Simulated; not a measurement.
Input for the program: R-PBE/def2-TZVPP on C4H10O (SMILES CC(C)CO).

Input for the program:
```yaml
crystal:
  periodic: [false, false, false]
  atoms:
    - {symbol: C, position_ang: [-1.15051722, -1.11772610, -0.19741996]}
    - {symbol: C, position_ang: [-0.08879590, -0.02866610, -0.34875151]}
    - {symbol: C, position_ang: [-0.63408663, 1.34524485, 0.03474053]}
    - {symbol: C, position_ang: [1.14944931, -0.38675150, 0.47182012]}
    - {symbol: O, position_ang: [2.21996836, 0.54126934, 0.32949166]}
    - {symbol: H, position_ang: [-2.03029406, -0.89299126, -0.80269967]}
    - {symbol: H, position_ang: [-1.47724014, -1.19735549, 0.84304311]}
    - {symbol: H, position_ang: [-0.77198047, -2.09502024, -0.50491037]}
    - {symbol: H, position_ang: [0.21759230, 0.00268641, -1.40337024]}
    - {symbol: H, position_ang: [-0.99289345, 1.33866503, 1.06792259]}
    - {symbol: H, position_ang: [-1.47038122, 1.62892614, -0.60720600]}
    - {symbol: H, position_ang: [0.13767383, 2.11048618, -0.04481995]}
    - {symbol: H, position_ang: [1.48256707, -1.40069716, 0.21596840]}
    - {symbol: H, position_ang: [0.90092621, -0.38209387, 1.53599590]}
    - {symbol: H, position_ang: [2.50801200, 0.53402379, -0.58980459]}
basis:
  gaussian:
    orbitals: def2-TZVPP
hamiltonian:
  xc: {name: PBE}
scf: {lower_state_search: off}
```

Program output:

```
WARN dft: RAYON_NUM_THREADS=2 ignored (pool sized by the plan → 2); use --threads N
Functional definition: PBE
these checks for a lower state are left out or cut short: stability, starts, cluster_reference, orbital_swaps, neighbouring_geometries, increment
integrals: 0.23 GiB planned
1461 factors; their error is unknown
mean field: 1.81 GiB planned
mean field evaluation 1: about -6334.1498 eV, gradient 9.0e1 eV
mean field evaluation 2: about -6296.7968 eV, gradient 1.5e2 eV
mean field evaluation 4: about -6352.2796 eV, gradient 1.2e1 eV
mean field evaluation 8: about -6352.5653 eV, gradient 2.8e-1 eV
mean field evaluation 16: about -6352.5230 eV, gradient 4.8e-4 eV
mean field -6352.52304739 eV, -233.4509160967 hartree, gradient 1.9e-6 eV, S^2 0.000000; 0 other end points of the search recorded, 0 dependent functions left out
reference -6352.52309399 eV, -233.4509178094 hartree; 21, 21 occupied and 274, 274 virtual orbitals, 1461 factors
Total energy: -6352.52309399 eV, -233.4509178094 hartree
Checks for a lower state left out: stability, starts, cluster_reference, orbital_swaps, neighbouring_geometries, increment
```

Self-consistency was reached.

Cost: around 5 core-seconds (rough).
